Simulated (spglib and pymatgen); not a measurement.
# Sr$_{2}$TlCuO$_{5}$ in P4/mmm

Space group P4/mmm (No. 123); a = 3.741 Å, b = 3.741 Å, c = 9.120 Å, α = 90.00°, β = 90.00°, γ = 90.00°

| atom | site | symmetry | x | y | z |
|---|---|---|---|---|---|
| Sr | 2h | 4mm | 0.5000 | 0.5000 | 0.2861 |
| Tl | 1a | 4/mmm | 0.0000 | 0.0000 | 0.0000 |
| Cu | 1b | 4/mmm | 0.0000 | 0.0000 | 0.5000 |
| O | 2g | 4mm | 0.0000 | 0.0000 | 0.2312 |
| O | 2e | mmm. | 0.0000 | 0.5000 | 0.5000 |
| O | 1c | 4/mmm | 0.5000 | 0.5000 | 0.0000 |

All Cu atoms are moved by 0.15 Å along [110], the rest is kept.

### Question
Give the symmetry of the changed crystal and its independent sites.

### Answer
Orthorhombic, point group mm2 (order 4, from 16), Pearson symbol oS18. Geometry alone; nothing is said of energy. Sites in one of the equivalent settings:

Space group Amm2 (No. 38); a = 9.1200 Å, b = c = 5.2903 Å, α = β = γ = 90.00°

```csv
atom,site,symmetry,x,y,z
Sr,4c,.m.,0.2861,0.0000,0.5000
Tl,2a,mm2,0.0000,0.0000,0.0000
Cu,2b,mm2,0.5000,0.5000,0.5284
O,4c,.m.,0.2312,0.0000,0.0000
O,4e,m..,0.5000,0.2500,0.2500
O,2a,mm2,0.0000,0.0000,0.5000
```

The structure is the DFT-relaxed one (GGA, GGA+U or r2SCAN) of Materials Project entry mp-620290. (spglib and pymatgen; tolerance 0.01 Å.)
